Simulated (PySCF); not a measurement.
ReO3Cl, SMILES [O]=[Re](=[O])(=[O])[Cl], multiplicity 1. Coordinates come from a B3LYP-D3(BJ)/def2-SVP optimisation. The multiplicity is an assumed one; no other spin state was optimised. The isomer is the one that the SMILES or the coordinates give; other isomers of the formula were not compared. The def2 effective core potentials stand for the cores of Re; spin–orbit coupling is left out.

Computed equilibrium geometry at B3LYP-D3(BJ)/def2-SVP (PySCF confirms it by a frequency run) as Cartesian coordinates in Å, and its point group:
point group C3v.
```xyz
5

Re     0.0000     0.0000    -0.2117
O     -1.3867     0.8006    -0.7919
O      1.3867     0.8006    -0.7919
O      0.0000    -1.6013    -0.7919
Cl     0.0000     0.0000     2.0521
```
Charge 0, spin multiplicity 1.
